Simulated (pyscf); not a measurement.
This saddle point was located with ωB97X-D3(BJ)/def2-SVP in PySCF.

```
Si
O 1 1.6650
Si 2 1.6619 1 140.07
O 1 1.6652 2 107.95 3 -59.23
Si 4 1.6648 1 135.39 2 -30.53
H 5 1.4865 4 108.44 1 -179.15
H 3 1.4881 2 109.70 1 120.56
H 3 1.4892 7 109.54 2 -120.00
H 5 1.4914 6 109.84 4 -120.83
H 5 1.4929 6 109.43 9 -119.31
H 3 1.4940 7 109.31 8 -119.46
H 1 1.4961 2 106.60 3 -176.39
C 1 2.1637 12 121.20 2 122.15
H 13 1.0950 1 95.41 12 44.90
H 13 1.0960 14 119.87 1 96.54
H 13 1.0987 14 119.38 15 174.39
H 13 1.4234 14 89.28 16 -86.37
```
Charge 0, spin multiplicity 2.

Surface: doublet, charge 0. Lowest wavenumbers (cm⁻¹): 1504i, 29, 48, 58, 66.

**Question.** What reaction is this the transition state of?

**Answer.** `[CH3][SiH]([O][SiH3])[O][SiH3]` + `[H]` [doublet] ⇌ `[SiH3][O][SiH][O][SiH3]` [doublet] + `[CH4]`, a substitution at C read from left to right: C–Si broken and C–H formed. At ωB97M-D3(BJ)/def2-TZVP it lies +32.8 kcal/mol from the left side and +44.5 kcal/mol from the right (each side as separated species at their lowest minima found). Abstraction by the radical was not located in this set and often lies lower. This is the saddle that the search found; another between the same sides may lie lower. The angle at the attacked C is 173°.
